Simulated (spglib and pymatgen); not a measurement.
Space group P6₃/mmc (No. 194); a = b = 4.5977 Å, c = 8.1527 Å, α = β = 90.00°, γ = 120.00°

```csv
atom,site,symmetry,x,y,z
Pr,2a,-3m.,0.0000,0.0000,0.0000
Sb,2d,-6m2,0.6667,0.3333,0.2500
Pd,2c,-6m2,0.3333,0.6667,0.2500
```

Question: Generate every atomic position in the conventional cell.

Answer: 6 atoms, in fractional coordinates:

```
atom       x       y       z
----  ------  ------  ------
Pr    0.0000  0.0000  0.0000
Pr    0.0000  0.0000  0.5000
Sb    0.3333  0.6667  0.7500
Sb    0.6667  0.3333  0.2500
Pd    0.3333  0.6667  0.2500
Pd    0.6667  0.3333  0.7500
```

The structure is the DFT-relaxed one (GGA, GGA+U or r2SCAN) of Materials Project entry mp-1018899. By spglib and pymatgen, symprec 0.01 Å.
